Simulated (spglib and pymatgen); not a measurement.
CsAgF₃ in I4/mcm

Space group I4/mcm (No. 140); a = b = 6.3238 Å, c = 8.7433 Å, α = β = γ = 90.00°

| atom | site | symmetry | x | y | z |
|---|---|---|---|---|---|
| Cs | 4a | 422 | 0.0000 | 0.0000 | 0.2500 |
| Ag | 4d | m.mm | 0.0000 | 0.5000 | 0.0000 |
| F | 8h | m.2m | 0.2347 | 0.2653 | 0.0000 |
| F | 4b | -42m | 0.0000 | 0.5000 | 0.2500 |

Task: Generate every atomic position in the conventional cell.

Result: 20 atoms, in fractional coordinates:

```tsv
atom	x	y	z
Cs	0.0000	0.0000	0.2500
Cs	0.0000	0.0000	0.7500
Cs	0.5000	0.5000	0.2500
Cs	0.5000	0.5000	0.7500
Ag	0.0000	0.5000	0.0000
Ag	0.0000	0.5000	0.5000
Ag	0.5000	0.0000	0.0000
Ag	0.5000	0.0000	0.5000
F	0.2347	0.2653	0.0000
F	0.2347	0.7347	0.5000
F	0.2653	0.2347	0.5000
F	0.2653	0.7653	0.0000
F	0.7347	0.2347	0.0000
F	0.7347	0.7653	0.5000
F	0.7653	0.2653	0.5000
F	0.7653	0.7347	0.0000
F	0.0000	0.5000	0.2500
F	0.0000	0.5000	0.7500
F	0.5000	0.0000	0.2500
F	0.5000	0.0000	0.7500
```

Coordinates from mp-561920 of the Materials Project (computed, not measured). (spglib and pymatgen; tolerance 0.01 Å.)
